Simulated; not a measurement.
## Convergence series on RbIO₃ (R3m, 5 atoms in the cell)

```xyz
5
Lattice="3.1740 1.8325 2.6108 -3.1740 1.8325 2.6108 0.0000 -3.6650 2.6108" Properties=species:S:1:pos:R:3 pbc="T T T"
Rb     0.0000     0.0000     4.0388
I      0.0000     0.0000     0.0082
O     -1.7946     1.0361     1.7623
O      0.0000    -2.0723     1.7623
O      1.7946     1.0361     1.7623
```

Method: HSE06, default PAW files made with PBE (plane waves).

The starting cell comes from a database of computed structures (which also holds hypothetical and non-ambient phases and stackings), without a prior relaxation at this level. Its lattice was rescaled by a random factor within 2.5 % of one. Spin-orbit coupling is off. The program's pressure includes its estimate of the finite-basis (Pulay) stress.

Held fixed: basis.ecutwfc = 420 eV; hamiltonian.xc = hse06; hamiltonian.pseudopotentials = {kind: paw} (the program's default PAW files); scf.occupations.method = fermi_dirac; scf.occupations.width = 0.02 eV.

ΔF is the free energy per atom less that of the last row (6 6 6).

The series runs over kpoints.mp_grid.grid = 2 2 2; 3 3 3; 4 4 4; 6 6 6.

From which setting on does the largest force stay within 0.005 eV/Å of the last one?

Only the last setting itself: the one before it still differs by 0.023 eV/Å, so the series does not show convergence to this tolerance.

From which setting on does the energy stay within 5 meV/atom of the last one?

From kpoints.mp_grid.grid = 4 4 4 on; the one before it is off by 8.4 meV/atom. Only the last setting checks this, so the series should go further.

```tsv
kpoints.mp_grid.grid	ΔF (meV/atom)	pressure (GPa)	largest force (eV/Å)	gap on the mesh (eV)	k-points	iterations	rough core time (s)
2 2 2	67.2	1.64	0.839	4.038	4	18	10
3 3 3	-8.4	0.77	0.043	5.588	6	16	20
4 4 4	1.15	0.91	0.192	3.931	13	15	50
6 6 6	0.00	0.89	0.169	3.926	32	15	200
```

Gaps are taken between levels on the mesh.

Keys are those of the program.
